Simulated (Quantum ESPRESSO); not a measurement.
Worked example: self-consistent single point of LaCO (P1, 6 atoms in the cell) in Quantum ESPRESSO

Computed with LDA (PZ), GBRV 1.5 ultrasoft (LDA) pseudopotentials (plane waves; Quantum ESPRESSO).

This input was run:

```fortran
&CONTROL
  calculation = 'scf'
  prefix = 'scf'
  outdir = './tmp'
  pseudo_dir = './'
  tprnfor = .true.
  tstress = .true.
/
&SYSTEM
  ibrav = 0
  nat = 6
  ntyp = 3
  ecutwfc = 40
  ecutrho = 200
  occupations = 'fixed'
  nbnd = 25
/
&ELECTRONS
  conv_thr = 1.0d-10
  mixing_beta = 0.4
/
ATOMIC_SPECIES
La   138.9055  la_lda_v1.uspp.F.UPF
C     12.0110  c_lda_v1.2.uspp.F.UPF
O     15.9990  o_lda_v1.2.uspp.F.UPF
ATOMIC_POSITIONS {crystal}
La    0.2992310000    0.3160060000    0.2867070000
La    0.6912860000    0.6824180000    0.7003350000
C     0.0087470000    0.0770110000    0.9302400000
C     0.9765250000    0.9469770000    0.0771070000
O     0.6884560000    0.6337050000    0.3753680000
O     0.3357550000    0.3438830000    0.6302420000
K_POINTS {automatic}
6 6 3  0 0 0
CELL_PARAMETERS {angstrom}
   3.5455700000    -2.0055750000     0.0000000000
   3.5455700000     2.0055750000     0.0000000000
  -0.6802630000     0.0000000000     7.3357960000
```

Output, abridged:

```
     G-vector sticks info
     --------------------
     sticks:   dense  smooth     PW     G-vecs:    dense   smooth      PW
     Sum         811     649    199                33637    24049    4143

     bravais-lattice index     =            0
     lattice parameter (alat)  =       7.6978  a.u.
     unit-cell volume          =     704.0424 (a.u.)^3
     number of atoms/cell      =            6
     number of atomic types    =            3
     number of electrons       =        42.00
     number of Kohn-Sham states=           25
     kinetic-energy cutoff     =      40.0000  Ry
     charge density cutoff     =     200.0000  Ry
     scf convergence threshold =      1.0E-10
     mixing beta               =       0.4000
     number of iterations used =            8  plain     mixing
     Exchange-correlation= SLA  PZ   NOGX NOGC
                           (   1   1   0   0   0   0   0)

     crystal axes: (cart. coord. in units of alat)
               a(1) = (   0.870399  -0.492347   0.000000 )
               a(2) = (   0.870399   0.492347   0.000000 )
               a(3) = (  -0.166997   0.000000   1.800858 )

     reciprocal axes: (cart. coord. in units 2 pi/alat)
               b(1) = (  0.574449 -1.015544  0.053270 )
               b(2) = (  0.574449  1.015544  0.053270 )
               b(3) = ( -0.000000  0.000000  0.555291 )

     ./la_lda_v1.uspp.F.UPF
     Pseudo is Ultrasoft + core correction, Zval = 11.0
     Using radial grid of  995 points,  8 beta functions with:
     Q(r) pseudized with  8 coefficients,  rinner =    1.700   1.700   1.700
                                                       1.700   1.700   1.700
                                                       1.700

     ./c_lda_v1.2.uspp.F.UPF
     Pseudo is Ultrasoft + core correction, Zval =  4.0
     Using radial grid of  721 points,  4 beta functions with:
     Q(r) pseudized with  8 coefficients,  rinner =    1.100   1.100   1.100

     ./o_lda_v1.2.uspp.F.UPF
     Pseudo is Ultrasoft + core correction, Zval =  6.0
     Using radial grid of  737 points,  5 beta functions with:
     Q(r) pseudized with  8 coefficients,  rinner =    0.900   0.900   0.900
                                                       0.900   0.900

     atomic species   valence    mass     pseudopotential
     La               11.00   138.90550     La( 1.00)
     C                 4.00    12.01100     C ( 1.00)
     O                 6.00    15.99900     O ( 1.00)

     No symmetry found

   Cartesian axes

     site n.     atom                  positions (alat units)
         1        La     tau(   1) = (   0.4876224   0.0082591   0.5163187  )
         2        La     tau(   2) = (   1.0787167  -0.0043661   1.2612042  )
         3        C      tau(   3) = (  -0.0807038   0.0336096   1.6752306  )
         4        C      tau(   4) = (   1.6613376  -0.0145479   0.1388588  )
         5        O      tau(   5) = (   1.0881223  -0.0269565   0.6759846  )
         6        O      tau(   6) = (   0.4863076   0.0040018   1.1349766  )

     number of k points=    56
                       cart. coord. in units 2pi/alat
        k(    1) = (   0.0000000   0.0000000   0.0000000), wk =   0.0185185
        k(    2) = (   0.0000000   0.0000000   0.1850969), wk =   0.0370370
        k(    3) = (   0.0957415   0.1692573   0.0088783), wk =   0.0370370
   [... 53 lines left out ...]

     Dense  grid:    33637 G-vectors     FFT dimensions: (  36,  36,  64)

     Smooth grid:    24049 G-vectors     FFT dimensions: (  32,  32,  60)

     Initial potential from superposition of free atoms

     starting charge      41.9426, renormalised to      42.0000

     negative rho (up, down):  1.670E-01 0.000E+00

     Self-consistent Calculation

     iteration #  1     ecut=    40.00 Ry     beta= 0.40
     Davidson diagonalization with overlap
     ethr =  1.00E-02,  avg # of iterations =  2.0

     negative rho (up, down):  1.649E-01 0.000E+00

     total energy              =    -292.09331902 Ry
     estimated scf accuracy    <       1.77837192 Ry

     iteration #  2     ecut=    40.00 Ry     beta= 0.40
     Davidson diagonalization with overlap
     ethr =  4.23E-03,  avg # of iterations =  3.1

     negative rho (up, down):  1.505E-01 0.000E+00

     total energy              =    -292.51660119 Ry
     estimated scf accuracy    <       0.33750549 Ry

     iteration #  3     ecut=    40.00 Ry     beta= 0.40
     Davidson diagonalization with overlap
     ethr =  8.04E-04,  avg # of iterations =  2.4

     negative rho (up, down):  1.368E-01 0.000E+00

     total energy              =    -292.56045988 Ry
     estimated scf accuracy    <       0.03790843 Ry

   [... 11 blocks of this kind left out ...]

     iteration # 15     ecut=    40.00 Ry     beta= 0.40
     Davidson diagonalization with overlap
     ethr =  1.96E-12,  avg # of iterations =  4.2

     negative rho (up, down):  1.279E-01 0.000E+00

     total energy              =    -292.57137907 Ry
     estimated scf accuracy    <          3.7E-10 Ry

     iteration # 16     ecut=    40.00 Ry     beta= 0.40
     Davidson diagonalization with overlap
     ethr =  8.86E-13,  avg # of iterations =  2.0

     negative rho (up, down):  1.279E-01 0.000E+00

     End of self-consistent calculation

          k = 0.0000 0.0000 0.0000 (  3007 PWs)   bands (ev):

   -22.7704 -22.5590  -9.2748  -8.1780  -6.3840  -6.1894  -6.1201  -6.0069
    -5.9839  -5.6333  -3.7817   3.9766   4.8647   5.0084   5.0148   5.1456
     5.2723   6.4252   6.6104   6.9469   7.0358  10.2228  11.4508  11.8903
    12.2012

          k = 0.0000 0.0000 0.1851 (  3028 PWs)   bands (ev):

   -22.7684 -22.5612  -9.2573  -8.1799  -6.4139  -6.2889  -6.1719  -6.0124
    -5.9898  -5.3941  -3.8555   4.0925   4.7751   4.9014   5.0568   5.2618
     5.3629   5.8650   6.7801   7.0404   7.3043  10.2119  11.4183  11.5822
    12.2326

   [... 54 blocks of this kind left out ...]

     highest occupied, lowest unoccupied level (ev):     7.3697   10.1073

!    total energy              =    -292.57137907 Ry
     estimated scf accuracy    <          2.2E-11 Ry

     The total energy is the sum of the following terms:
     one-electron contribution =     -44.93512633 Ry
     hartree contribution      =      45.45997483 Ry
     xc contribution           =    -119.24738716 Ry
     ewald contribution        =    -173.84884040 Ry

     convergence has been achieved in  16 iterations

     negative rho (up, down):  1.279E-01 0.000E+00

     Forces acting on atoms (cartesian axes, Ry/au):

     atom    1 type  1   force =     0.01876904   -0.02384270    0.00844935
     atom    2 type  1   force =    -0.00967627    0.00660414    0.01738200
     atom    3 type  2   force =    -0.05143880   -0.02062525    0.06851516
     atom    4 type  2   force =     0.04623815    0.01431564   -0.07271623
     atom    5 type  3   force =    -0.02155504    0.02894631    0.00600467
     atom    6 type  3   force =     0.01766291   -0.00539814   -0.02763495

     Total force =     0.138820     Total SCF correction =     0.000003

     negative rho (up, down):  1.279E-01 0.000E+00
          total   stress  (Ry/bohr**3)                   (kbar)     P=      -62.24
  -0.00047097  -0.00005962   0.00010078          -69.28       -8.77       14.82
  -0.00005962  -0.00025407   0.00000043           -8.77      -37.37        0.06
   0.00010078   0.00000043  -0.00054422           14.82        0.06      -80.06

   JOB DONE.
```

The run converged in 16 iterations.

The starting cell comes from a database of computed structures (which also holds hypothetical and non-ambient phases and stackings), without a prior relaxation at this level. Its atoms were displaced at random from the sites of space group no. 12. With a pressure of about -6 GPa the cell is away from its equilibrium volume at this level. Forces in this geometry exceed 1 eV/Å.

Cost on one core of a shared machine: roughly 2 min.
